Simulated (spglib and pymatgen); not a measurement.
```
HoSiRu
1.0
    6.95640     0.00000     0.00000
    0.00000     4.31475     0.00000
    0.00000     0.00000     7.02909
Ho Si Ru
4 4 4
Cartesian
  6.85205   1.07869   5.71367
  0.10435   3.23606   1.31542
  3.58255   3.23606   2.19912
  3.37385   1.07869   4.82997
  2.11892   1.07869   0.75021
  4.83748   3.23606   6.27888
  1.35928   3.23606   4.26476
  5.59712   1.07869   2.76433
  5.89569   3.23606   3.98472
  1.06071   1.07869   3.04437
  4.53891   1.07869   0.47018
  2.41749   3.23606   6.55891
```

Question: Give the reciprocal lattice vectors (with 2π) and the volume of the Brillouin zone.

Answer: rows in 1/Å:
```
0.9032  0.0000  0.0000
0.0000  1.4562  0.0000
0.0000  0.0000  0.8939
```

Zone volume 1.176 Å⁻³.

Question: Reduce the Γ-centred 6×8×6 Monkhorst–Pack mesh by symmetry and time reversal: how many points are left?

Answer: 80 of 288.

Structure: Materials Project mp-22497, relaxed with DFT. Analysis: spglib and pymatgen, 0.01 Å.
